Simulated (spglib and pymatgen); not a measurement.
Simulated powder pattern, Cu Kα, λ = 1.54184 Å (kinematic, ideal powder, no thermal factors, no anomalous dispersion; the 14 strongest lines at most, above 1 %, up to 2θ = 90°):

```csv
2θ (°),I/Imax (%)
35.23,46
39.30,79
40.91,13
41.98,100
42.49,71
45.06,12
46.97,7.6
63.23,7.6
65.96,29
67.85,22
72.72,26
74.50,24
84.54,8.4
87.64,14
```

Task: Pick the candidate that matches the pattern.
A. Ag2S, P2₁2₁2₁ (No. 19), a = 4.3335 Å, b = 6.9326 Å, c = 7.2969 Å, α = β = γ = 90.00°
B. ZnAg3, P6₃/mmc (No. 194), a = b = 5.6887 Å, c = 4.6999 Å, α = β = 90.00°, γ = 120.00°
C. ZnS, P6₃mc (No. 186), a = b = 3.8080 Å, c = 18.6787 Å, α = β = 90.00°, γ = 120.00°
D. Zn2Ag, P6₃/mmc (No. 194), a = b = 5.0947 Å, c = 8.0484 Å, α = β = 90.00°, γ = 120.00°

Result: D, Zn2Ag, P6₃/mmc (No. 194), a = b = 5.0947 Å, c = 8.0484 Å, α = β = 90.00°, γ = 120.00°

Other candidates: ZnS, DFT-relaxed, Materials Project mp-9946; ZnAg3, DFT-relaxed, Materials Project mp-1187952; Ag2S, DFT-relaxed, Materials Project mp-1095694.

Coordinates from mp-1093999 of the Materials Project (computed, not measured). By spglib and pymatgen, symprec 0.01 Å.
